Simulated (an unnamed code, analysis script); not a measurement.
# Calculated records

```json
{"subject": "Fixed-spin-moment curve of a FeI2 monolayer", "lattice_ang": [[4.04, 0.0, 0.0], [-2.02, 3.4987, 0.0], [0.0, 0.0, 18.375]], "atoms": [["Fe", 0.0, 0.0, 0.5], ["I", 0.6667, 0.3333, 0.5918], ["I", 0.3333, 0.6667, 0.4082]], "method": "LDA, PAW set soft_1 (files made for PBE); collinear runs at fixed total moment and in a field on the spins (and 4 further levels or steps)", "program": "unnamed code and analysis script 1", "settings_of_one_run": "cutoff 420 eV, 15×15×1 k-mesh, Fermi-Dirac occupations, smearing width 0.05 eV", "notes": "In doubt: warnings of the run leave room for a lower electronic state (unnamed code, analysis script), so energies may not be the lowest and differences between runs may mislead. The program’s warnings: negative dielectric reading and structure snapped to symmetry. I·N/2 = 1.9 is over 1, so the state without spin is unstable to a uniform moment. The cell was taken as built, with atoms unrelaxed. In doubt: the program’s search for lower states was switched off, so a lower magnetic state than those reached may exist.", "results": {"state_of_the_free_run": "ferromagnetic", "net_moment_of_the_free_run": "4 μB", "energy_of_the_free_run_from_the_state_without_spin": "-1230 meV a cell", "lowest_of_the_fixed_moments_tried": "M = 4 μB, -1230 meV", "dm_db_between_0_and_500_t": "3.1e-5 μB a cell per 1000 T"}}
```

Measured cost of this study's runs, whether or not they are used above (unnamed code, FeI2, 3 atoms, cutoff 420 eV), on shared hosts:

| run | level | k-mesh | hardware | runs | wall time |
| --- | --- | --- | --- | --- | --- |
| SCF | LDA, spin-polarised | 8×8×1 | 2 threads of Arm Neoverse V2 | 1 | 5.5 s |
| SCF, from a saved state | LDA, spin-polarised | 15×15×1 | 2 threads of Arm Neoverse V2 | 1 | 6.7 s |
| SCF | LDA | 15×15×1 | 1 thread of Arm Neoverse V2 | 2 | 9.6 to 10 s each |
| SCF | LDA, spin-polarised | 15×15×1 | 1 thread of Arm Neoverse V2 | 11 | 29 to 39 s each |
| SCF (altered settings) | LDA, spin-polarised | 15×15×1 | 2 threads of Arm Neoverse V2 | 1 | 21 s |

Each time is that of one step. Some steps read the files of earlier runs, which need not all be listed here.

[Logs and program files are shortened in this print: banners, set-up blocks, solver, clock and traceback lines can be left out without a mark of their own.]

[Logs are printed without paths, hosts, clocks, repeated set-up lines and the standing remarks that a program may print on its own settings, such as how far it seeks lower states.]

[Hosts, paths, dates, database ids (printed as entryN), source tags and the programs' standing remarks are cut or masked in the printed files.]
